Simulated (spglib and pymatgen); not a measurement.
**HoScS$_{3}$ in Pna2₁**

Space group Pna2₁ (No. 33); a = 6.9919 Å, b = 6.3700 Å, c = 9.5392 Å, α = β = γ = 90.00°

```json
[
 {"atom": "Ho", "site": "4a", "symmetry": "1", "x": "0.1009", "y": "0.0410", "z": "0.4921"},
 {"atom": "Sc", "site": "4a", "symmetry": "1", "x": "0.4959", "y": "0.0039", "z": "0.2382"},
 {"atom": "S", "site": "4a", "symmetry": "1", "x": "0.3134", "y": "0.3257", "z": "0.3147"},
 {"atom": "S", "site": "4a", "symmetry": "1", "x": "0.1816", "y": "0.8227", "z": "0.1705"},
 {"atom": "S", "site": "4a", "symmetry": "1", "x": "0.0489", "y": "0.3543", "z": "0.9896"}
]
```

### Question
Decompose the zone-centre vibrations into irreducible representations and say which are IR or Raman active.

### Answer
Point group mm2, 20 atoms in the primitive cell, 60 modes. Γ = 15A1 + 15A2 + 15B1 + 15B2. Acoustic: A1 + B1 + B2. IR active: 14A1 + 14B1 + 14B2. Raman active: 14A1 + 15A2 + 14B1 + 14B2. Silent: none. (Labels as in phonopy's character tables, standard setting.)…

### Question
State what symmetry allows for the dielectric, piezoelectric and elastic tensors.

### Answer
```
Quantity                                                                               Result
------------------------  -------------------------------------------------------------------
Point group                                                                               mm2
Centre of inversion                                                                        no
Chiral (Sohncke) group                                                                     no
Spontaneous polarisation                                                allowed, components z
Dielectric tensor                                       3 independent; non-zero ε11, ε22, ε33
Piezoelectric tensor                          5 independent; non-zero d15, d24, d31, d32, d33
Elastic tensor            9 independent; non-zero C11, C12, C13, C22, C23, C33, C44, C55, C66
```

(Cartesian frame: a along x, b in the xy plane; Voigt indices.)

Coordinates from mp-1189393 of the Materials Project (computed, not measured). Worked out with spglib and pymatgen to 0.01 Å.
